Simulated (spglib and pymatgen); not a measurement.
**MgSn in P4/mmm**

Space group P4/mmm (No. 123); a = b = 3.332 Å, c = 4.229 Å, α = β = γ = 90.00°

```tsv
atom	site	symmetry	x	y	z
Mg	1a	4/mmm	0.0000	0.0000	0.0000
Sn	1d	4/mmm	0.5000	0.5000	0.5000
```

In a 2×2×2 supercell of the conventional cell, repeated periodically, the Mg atom at (0.0000, 0.0000, 0.0000) of the first cell is replaced by Sc; no atom relaxes.

Question: What space group results, and how do the sites split?

Answer: Tetragonal, point group 4/mmm (order 16, from 16), Pearson symbol tP16. Sites in one of the equivalent settings:

Space group P4/mmm (No. 123); a = b = 6.664 Å, c = 8.457 Å, α = β = γ = 90.00°

```
atom  site  symmetry       x       y       z
----  ----  --------  ------  ------  ------
Sc      1a     4/mmm  0.0000  0.0000  0.0000
Mg      1b     4/mmm  0.0000  0.0000  0.5000
Mg      2f      mmm.  0.0000  0.5000  0.0000
Mg      2e      mmm.  0.0000  0.5000  0.5000
Mg      1c     4/mmm  0.5000  0.5000  0.0000
Mg      1d     4/mmm  0.5000  0.5000  0.5000
Sn      8r       ..m  0.2500  0.2500  0.2500
```

Coordinates from mp-1094801 of the Materials Project (computed, not measured). Worked out with spglib and pymatgen to 0.01 Å.
